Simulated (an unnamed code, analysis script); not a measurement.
## Magnetovolume effects in a free-standing triangular Pt monolayer, spacing 2.603 Å: cost of one run

unnamed code; unnamed-code DFT, collinear, cell scaled along its periodic directions; PBE, PAW set soft_1; PAW set soft_1. The cell holds 1 atom.

Contents of input.yaml:

```yaml
crystal:
  lattice:
    - [2.91024247, 0.0, 0.0]
    - [-1.45512124, 2.52034377, 0.0]
    - [0.0, 0.0, 14.0]
  atoms:
    - { symbol: Pt, position: [0.0, 0.0, 0.5], spin: 0.6 }
magnetization:
  spin_polarized: true
kpoints:
  mp_grid: { grid: [26, 26, 1] }
hamiltonian:
  xc: pbe
  pseudopotentials: { kind: paw, paw: { folder: soft_1 } }
scf:
  occupations: { method: fermi_dirac, width: 0.05 }
  max_iter: 120
  convergence: { dr2_threshold: 1.0e-08 }
  lower_state_search: "off"
basis:
  ecutwfc: 420.0
output:
  stress: true
```

On the command line:

```console
> dft run input.yaml --threads 1 --pin off --max-ram 2560MiB --backend cpu --events-out ev --progress --plain --runs-dir out
```

For reference, a run of the same kind (1 atom, 70 k-points, 14 bands, 1,259 plane waves and two spins; 13 SCF cycles) took 20 s and 0.38 GiB on the same hardware.

What time and memory should one allow on 1 thread of Intel Xeon at 2.50GHz (Skylake/Cascade Lake), shared host?

A cutoff of 420 eV is a sphere of radius 10.5 Å⁻¹, so a cell of 103 Å³ holds about V·G³/6π² = 2,007 plane waves. Symmetry cuts the 26×26×1 mesh from 676 to 70 points. The run has 70 k-points, 14 bands, 2,015 plane waves and two spins. Taking the work of a cycle as k-points × spins × bands × plane waves, that is 1.6 times the reference, or 32 s at the reference's 13 cycles. The run needed 17 SCF cycles, which makes it about 42 s. One copy of the wavefunctions takes 0.059 GiB at 16 bytes a coefficient, against 0.037 GiB in the reference; grids, projectors and work arrays come on top. Measured: about 31 s, with a peak of 0.45 GiB. The run was quicker than this simple count says.

[Logs and program files are shortened in this print: banners, set-up blocks, solver, clock and traceback lines can be left out without a mark of their own.]

[Logs are printed without paths, hosts, clocks, repeated set-up lines and the standing remarks that a program may print on its own settings, such as how far it seeks lower states.]

[Hosts, paths, dates, database ids (printed as entryN), source tags and the programs' standing remarks are cut or masked in the printed files.]

[Where the input sets lower_state_search to off, the program did not look for lower states, so one may exist.]
